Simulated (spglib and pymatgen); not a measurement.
A powder of ZnSnP$_{2}$ is tetragonal.

Simulated powder pattern, Cu Kα, λ = 1.54184 Å (kinematic, ideal powder, no thermal factors, no anomalous dispersion; the 18 strongest lines at most, above 1 %, up to 2θ = 90°):

```tsv
2θ (°)	I/Imax (%)
15.76	3.3
22.20	4.6
27.34	100
31.60	14
31.83	7.2
35.50	3.9
45.30	19
45.46	38
53.72	29
54.02	14
56.42	5.7
65.99	6.0
66.51	2.7
72.84	5.7
73.08	11
75.51	2.5
83.79	12
84.15	5.7
```

Question: What lattice and cell parameters give these lines?

Answer: Centring P, a = 4.004 Å, b = 4.004 Å, c = 5.623 Å, α = 90.00°, β = 90.00°, γ = 90.00°. Lines: 15.76° (001), 22.20° (100), 27.34° (101), 31.60° (110), 31.83° (002), 35.50° (111), 45.30° (200), 45.46° (112), 53.72° (211), 54.02° (103), 56.42° (202), 65.99° (220), 66.51° (004), 72.84° (301), 73.08° (213), 75.51° (114), 83.79° (312), 84.15° (204). The structure behind the pattern has space group P-4m2 (No. 115); the lines alone need not fix it.

The structure is the DFT-relaxed one (GGA, GGA+U or r2SCAN) of Materials Project entry mp-1215429. (spglib and pymatgen; tolerance 0.01 Å.)
